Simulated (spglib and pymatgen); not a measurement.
Space group Pm-3m (No. 221); a = 4.064 Å, b = 4.064 Å, c = 4.064 Å, α = 90.00°, β = 90.00°, γ = 90.00°

```json
[
 {"atom": "Ba", "site": "1a", "symmetry": "m-3m", "x": "0.0000", "y": "0.0000", "z": "0.0000"},
 {"atom": "Os", "site": "1b", "symmetry": "m-3m", "x": "0.5000", "y": "0.5000", "z": "0.5000"},
 {"atom": "O", "site": "3c", "symmetry": "4/mm.m", "x": "0.0000", "y": "0.5000", "z": "0.5000"}
]
```

Problem. How many optical modes are there at Γ, of which symmetry, and which show in IR and Raman spectra?

Solution. Point group m-3m, 5 atoms in the primitive cell, 15 modes. Γ = 4T1u + T2u. Acoustic: T1u. IR active: 3T1u. Raman active: none. Silent: T2u. (Labels as in phonopy's character tables, standard setting.)

Problem. Can this crystal be polar, piezoelectric or chiral, and how many independent tensor components has it?

Solution. 
| Quantity | Value |
|---|---|
| Point group | m-3m |
| Centre of inversion | yes |
| Chiral (Sohncke) group | no |
| Spontaneous polarisation | forbidden |
| Dielectric tensor | 1 independent; non-zero ε11, ε22, ε33 |
| Piezoelectric tensor | all zero |
| Elastic tensor | 3 independent; non-zero C11, C12, C13, C22, C23, C33, C44, C55, C66 |

(Cartesian frame: a along x, b in the xy plane; Voigt indices.)

The structure is the DFT-relaxed one (GGA, GGA+U or r2SCAN) of Materials Project entry mp-781625. Analysis: spglib and pymatgen, 0.01 Å.
